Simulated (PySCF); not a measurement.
Gas-phase reaction: 4 C2H5F + 2 CHF ⇌ C4H10 (isobutane) + 6 CH2F

Energies from PySCF, thermal terms from the rigid-rotor harmonic-oscillator model, ideal gas at 1 bar. † marks an energy on the PBE0/def2-TZVP geometry and frequencies. MP2 freezes the core. Open shells (unrestricted): CH2F (multiplicity 2); the rest are closed-shell singlets. CHF, CH2F: computed as isolated molecules; such fragments, hydroxides, amides, oligomers or adducts are transient or little studied in the gas. MP2 isn't extrapolated to the basis-set limit; its ΔH°(298 K) is 437.4 kJ in def2-SVP and 462.7 kJ in def2-TZVPP. The harmonic model lacks anharmonicity and excited electronic states, which grow with temperature; levels with a mode under 35 cm⁻¹ are left out. Internal rotation in C2H5F, C4H10 (isobutane) is treated as a harmonic vibration of one conformer, which makes the entropy rough.

ΔH° and ΔS° at 298 K: M06-2X/def2-TZVP† 463 kJ, 208 J/K; MP2/def2-TZVPP† 463 kJ, 208 J/K; r2SCAN/def2-TZVP† 340 kJ, 208 J/K; LDA/def2-TZVP† 499 kJ, 208 J/K; ωB97X-V/def2-TZVP† 466 kJ, 208 J/K.

### Question
With the heat capacities included, give log10 K (1 bar) at 500, 1000, 1200, 1400, 2500 K from M06-2X/def2-TZVP†, MP2/def2-TZVPP†, r2SCAN/def2-TZVP†, LDA/def2-TZVP†, ωB97X-V/def2-TZVP†.

### Answer
```json
[
 {"T (K)": "500", "M06-2X/def2-TZVP†": "-37.3", "MP2/def2-TZVPP†": "-37.2", "r2SCAN/def2-TZVP†": "-24.4", "LDA/def2-TZVP†": "-41.1", "ωB97X-V/def2-TZVP†": "-37.6"},
 {"T (K)": "1000", "M06-2X/def2-TZVP†": "-12.6", "MP2/def2-TZVPP†": "-12.6", "r2SCAN/def2-TZVP†": "-6.2", "LDA/def2-TZVP†": "-14.5", "ωB97X-V/def2-TZVP†": "-12.8"},
 {"T (K)": "1200", "M06-2X/def2-TZVP†": "-8.5", "MP2/def2-TZVPP†": "-8.5", "r2SCAN/def2-TZVP†": "-3.1", "LDA/def2-TZVP†": "-10.1", "ωB97X-V/def2-TZVP†": "-8.6"},
 {"T (K)": "1400", "M06-2X/def2-TZVP†": "-5.6", "MP2/def2-TZVPP†": "-5.5", "r2SCAN/def2-TZVP†": "-1.0", "LDA/def2-TZVP†": "-6.9", "ωB97X-V/def2-TZVP†": "-5.7"},
 {"T (K)": "2500", "M06-2X/def2-TZVP†": "2.1", "MP2/def2-TZVPP†": "2.1", "r2SCAN/def2-TZVP†": "4.7", "LDA/def2-TZVP†": "1.3", "ωB97X-V/def2-TZVP†": "2.0"}
]
```
